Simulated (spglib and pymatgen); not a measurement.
**Cs2NaLuCl6 in Fm-3m**

Space group Fm-3m (No. 225); a = 10.8188 Å, b = 10.8188 Å, c = 10.8188 Å, α = 90.00°, β = 90.00°, γ = 90.00°

| atom | site | symmetry | x | y | z |
|---|---|---|---|---|---|
| Cs | 8c | -43m | 0.2500 | 0.2500 | 0.2500 |
| Na | 4b | m-3m | 0.5000 | 0.5000 | 0.5000 |
| Lu | 4a | m-3m | 0.0000 | 0.0000 | 0.0000 |
| Cl | 24e | 4m.m | 0.0000 | 0.0000 | 0.2394 |

Task: Generate every atomic position in the conventional cell.

Result: 40 atoms, in fractional coordinates:

| atom | x | y | z |
|---|---|---|---|
| Cs | 0.2500 | 0.2500 | 0.2500 |
| Cs | 0.2500 | 0.2500 | 0.7500 |
| Cs | 0.2500 | 0.7500 | 0.2500 |
| Cs | 0.2500 | 0.7500 | 0.7500 |
| Cs | 0.7500 | 0.2500 | 0.2500 |
| Cs | 0.7500 | 0.2500 | 0.7500 |
| Cs | 0.7500 | 0.7500 | 0.2500 |
| Cs | 0.7500 | 0.7500 | 0.7500 |
| Na | 0.0000 | 0.0000 | 0.5000 |
| Na | 0.0000 | 0.5000 | 0.0000 |
| Na | 0.5000 | 0.0000 | 0.0000 |
| Na | 0.5000 | 0.5000 | 0.5000 |
| Lu | 0.0000 | 0.0000 | 0.0000 |
| Lu | 0.0000 | 0.5000 | 0.5000 |
| Lu | 0.5000 | 0.0000 | 0.5000 |
| Lu | 0.5000 | 0.5000 | 0.0000 |
| Cl | 0.0000 | 0.0000 | 0.2394 |
| Cl | 0.0000 | 0.0000 | 0.7606 |
| Cl | 0.0000 | 0.2394 | 0.0000 |
| Cl | 0.0000 | 0.2606 | 0.5000 |
| Cl | 0.0000 | 0.5000 | 0.2606 |
| Cl | 0.0000 | 0.5000 | 0.7394 |
| Cl | 0.0000 | 0.7394 | 0.5000 |
| Cl | 0.0000 | 0.7606 | 0.0000 |
| Cl | 0.2394 | 0.0000 | 0.0000 |
| Cl | 0.2394 | 0.5000 | 0.5000 |
| Cl | 0.2606 | 0.0000 | 0.5000 |
| Cl | 0.2606 | 0.5000 | 0.0000 |
| Cl | 0.5000 | 0.0000 | 0.2606 |
| Cl | 0.5000 | 0.0000 | 0.7394 |
| Cl | 0.5000 | 0.2394 | 0.5000 |
| Cl | 0.5000 | 0.2606 | 0.0000 |
| Cl | 0.5000 | 0.5000 | 0.2394 |
| Cl | 0.5000 | 0.5000 | 0.7606 |
| Cl | 0.5000 | 0.7394 | 0.0000 |
| Cl | 0.5000 | 0.7606 | 0.5000 |
| Cl | 0.7394 | 0.0000 | 0.5000 |
| Cl | 0.7394 | 0.5000 | 0.0000 |
| Cl | 0.7606 | 0.0000 | 0.0000 |
| Cl | 0.7606 | 0.5000 | 0.5000 |

Coordinates from mp-1111824 of the Materials Project (computed, not measured). Worked out with spglib and pymatgen to 0.01 Å.
